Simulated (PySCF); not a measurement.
FH5O2Si2. Atoms are numbered in the order given.

```xyz
10

O      1.8171    -0.1417    -1.3904
Si     0.2884    -0.4700    -0.8908
F      0.2681    -1.8097     0.0279
O     -0.3031     0.7371     0.0523
Si    -1.1607     1.0764     1.4425
H      2.4561     0.1739    -0.7402
H     -0.5301    -0.7018    -2.0873
H     -2.3894     0.2363     1.5108
H     -1.5362     2.5143     1.4074
H     -0.3141     0.8109     2.6393
```

Geometry optimised at B3LYP-D3(BJ)/def2-SVP. The structure was generated by enumeration; whether it is a known compound was not checked. The values are those of a single conformer.

Method: PBE/def2-TZVP in PySCF.

Isolated molecule, no solvent.

Computed frontier levels, gap, dipole moment and polarisability:
highest occupied level: -7.67 eV
lowest empty level: -0.91 eV
orbital gap: 6.76 eV
dipole moment: 1.41 D
quadrupole, principal values (traceless, Buckingham form, about the centre of nuclear charge): -5.44, -1.89, 7.33 D·Å
mean static polarisability: 56.5 bohr³ (8.37 Å³)
polarisability, principal values: 50.9, 54.6, 63.8 bohr³
